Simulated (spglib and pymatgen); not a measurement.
A powder of K₃I₂Br is trigonal.

Simulated powder pattern, Co Kα, λ = 1.79026 Å (kinematic, ideal powder, no thermal factors, no anomalous dispersion; the 18 strongest lines at most, above 1 %, up to 2θ = 90°):

| 2θ (°) | I/Imax (%) |
|---|---|
| 25.77 | 10.0 |
| 25.85 | 32 |
| 29.91 | 100 |
| 42.76 | 36 |
| 42.87 | 37 |
| 50.60 | 5.4 |
| 50.69 | 10 |
| 50.74 | 5.5 |
| 52.97 | 6.0 |
| 53.15 | 20 |
| 62.16 | 12 |
| 68.31 | 3.4 |
| 68.55 | 4.8 |
| 70.42 | 15 |
| 70.57 | 17 |
| 78.24 | 5.3 |
| 78.46 | 12 |
| 78.54 | 6.2 |

### Question
Assign Miller indices and find the cell.

### Answer
Centring P, a = 4.899 Å, b = 4.899 Å, c = 12.043 Å, α = 90.00°, β = 90.00°, γ = 120.00°. Lines: 25.77° (0003), 25.85° (1 0 -1 1)+(0 1 -1 1), 29.91° (0 1 -1 2)+(1 0 -1 2), 42.76° (1 0 -1 4)+(0 1 -1 4), 42.87° (1 1 -2 0), 50.60° (0 1 -1 5)+(1 0 -1 5), 50.69° (1 1 -2 3), 50.74° (0 2 -2 1)+(2 0 -2 1), 52.97° (0006), 53.15° (2 0 -2 2)+(0 2 -2 2), 62.16° (0 2 -2 4)+(2 0 -2 4), 68.31° (1 0 -1 7)+(0 1 -1 7), 68.55° (2 1 -3 1)+(1 2 -3 1), 70.42° (1 1 -2 6), 70.57° (1 2 -3 2)+(2 1 -3 2), 78.24° (0 1 -1 8)+(1 0 -1 8), 78.46° (2 1 -3 4)+(1 2 -3 4), 78.54° (3 0 -3 0). The structure behind the pattern has space group P-3m1 (No. 164); the lines alone need not fix it.

The structure is the DFT-relaxed one (GGA, GGA+U or r2SCAN) of Materials Project entry mp-1223867. Worked out with spglib and pymatgen to 0.01 Å.
